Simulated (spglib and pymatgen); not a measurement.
Space group C2/m (No. 12); a = 14.3184 Å, b = 4.3170 Å, c = 7.4816 Å, α = 90.00°, β = 100.04°, γ = 90.00°

| atom | site | symmetry | x | y | z |
|---|---|---|---|---|---|
| Sr | 4i | m | 0.3743 | 0.0000 | 0.1196 |
| Sr | 4i | m | 0.1284 | 0.0000 | 0.3709 |
| Se | 2d | 2/m | 0.0000 | 0.5000 | 0.5000 |
| S | 4i | m | 0.2490 | 0.0000 | 0.7508 |
| S | 2a | 2/m | 0.0000 | 0.0000 | 0.0000 |

Problem. Decompose the zone-centre vibrations into irreducible representations and say which are IR or Raman active.

Solution. Point group 2/m, 8 atoms in the primitive cell, 24 modes. Γ = 6Ag + 3Bg + 5Au + 10Bu. Acoustic: Au + 2Bu. IR active: 4Au + 8Bu. Raman active: 6Ag + 3Bg. Silent: none. (Labels as in phonopy's character tables, standard setting.)

Problem. Which tensor components does the point group allow?

Solution. 
```
Property                                                                                                    Result
------------------------  ----------------------------------------------------------------------------------------
Point group                                                                                                    2/m
Centre of inversion                                                                                            yes
Chiral (Sohncke) group                                                                                          no
Spontaneous polarisation                                                                                 forbidden
Dielectric tensor                                                       4 independent; non-zero ε11, ε22, ε33, ε13
Piezoelectric tensor                                                                                      all zero
Elastic tensor            13 independent; non-zero C11, C12, C13, C15, C22, C23, C25, C33, C35, C44, C46, C55, C66
```

(Cartesian frame: b along y, a along x; Voigt indices.)

The structure is the DFT-relaxed one (GGA, GGA+U or r2SCAN) of Materials Project entry mp-1218371. Analysis: spglib and pymatgen, 0.01 Å.
